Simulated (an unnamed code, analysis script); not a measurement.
```
Cr (Chromium): energy against the total moment
1.0
    -1.44195    1.44195    1.44195
     1.44195   -1.44195    1.44195
     1.44195    1.44195   -1.44195
Cr
1
Direct
  0.00000 0.00000 0.00000
# method: PBE with U = 1 eV on Cr d (ortho-atomic projectors), PAW set soft_1; collinear runs at fixed total moment and in a field on the spins (and 4 further levels or steps)
# program: the unnamed code and analysis script 1
# settings of one run: cutoff 420 eV, 19×19×19 k-mesh, Fermi-Dirac occupations, smearing width 0.1 eV
# notes: The program’s warnings: filled band counts differ across k points.
# state of the free run: non-magnetic
# net moment of the free run: 0 μB
# lowest of the fixed moments tried: M = 0 μB, 0 meV
# dM/dB between 0 and 300 T: 0.0643 μB a cell per 1000 T
```

Wall times in the study that this comes from, which may hold more runs than are used here (unnamed code, SCF, Cr, 1 atom, cutoff 420 eV), on shared hosts:

| level | k-mesh | hardware | runs | wall time |
| --- | --- | --- | --- | --- |
| PBE+U, spin-polarised | 17×17×17 | 2 threads of Intel Xeon at 2.50GHz (Skylake/Cascade Lake) | 1 | 16 s |
| PBE+U | 19×19×19 | 1 thread of Intel Xeon at 2.50GHz (Skylake/Cascade Lake) | 2 | 5.8 to 7.9 s each |
| PBE+U, spin-polarised | 19×19×19 | 1 thread of Intel Xeon at 2.50GHz (Skylake/Cascade Lake) | 13 | 12 s to 2.1 min each |

[Logs and program files are shortened in this print: banners, set-up blocks, solver, clock and traceback lines can be left out without a mark of their own.]

[Logs are printed without paths, hosts, clocks, repeated set-up lines and the standing remarks that a program may print on its own settings, such as how far it seeks lower states.]

[Hosts, paths, dates, database ids (printed as entryN), source tags and the programs' standing remarks are cut or masked in the printed files.]
